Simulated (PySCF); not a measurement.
Gas-phase reaction: 5 SiHF ⇌ Si2H5 + 3 Si + 5 F

Energies from PySCF, thermal terms from the rigid-rotor harmonic-oscillator model, ideal gas at 1 bar. † marks an energy on the PBE0/def2-TZVP geometry and frequencies. MP2 freezes the core. Open shells (unrestricted): Si2H5 (multiplicity 2), Si (multiplicity 3, electronic degeneracy 9), F (multiplicity 2, electronic degeneracy 6); the rest are closed-shell singlets. Spin-orbit splitting is ignored; it lowers the true energy and changes the entropy of Si, F. SiHF, Si2H5: computed as isolated molecules; such fragments, hydroxides, amides, oligomers or adducts are transient or little studied in the gas. MP2 isn't extrapolated to the basis-set limit; its ΔH°(298 K) is 2532.9 kJ in def2-SVP and 2772.8 kJ in def2-TZVPP. The harmonic model lacks anharmonicity and excited electronic states, which grow with temperature; levels with a mode under 35 cm⁻¹ are left out. Internal rotation in Si2H5 is treated as a harmonic vibration of one conformer, which makes the entropy rough.

ΔH° and ΔS° at 298 K: HF/def2-TZVP† 1808 kJ, 405 J/K; MP2/def2-SVP† 2533 kJ, 405 J/K; PBE0/def2-QZVP† 2628 kJ, 405 J/K; ωB97M-V/def2-TZVP† 2785 kJ, 405 J/K; ωB97X-V/def2-TZVP† 2724 kJ, 405 J/K.

**Question.** With the heat capacities included, give log10 K (1 bar) at 500, 800, 1000, 1200, 2500 K from HF/def2-TZVP†, MP2/def2-SVP†, PBE0/def2-QZVP†, ωB97M-V/def2-TZVP†, ωB97X-V/def2-TZVP†.

**Answer.** 
```tsv
T (K)	HF/def2-TZVP†	MP2/def2-SVP†	PBE0/def2-QZVP†	ωB97M-V/def2-TZVP†	ωB97X-V/def2-TZVP†
500	-167.4	-243.1	-253.1	-269.5	-263.0
800	-96.0	-143.3	-149.5	-159.8	-155.8
1000	-72.1	-109.9	-114.9	-123.1	-119.9
1200	-56.0	-87.6	-91.7	-98.6	-95.9
2500	-14.0	-29.1	-31.1	-34.4	-33.1
```
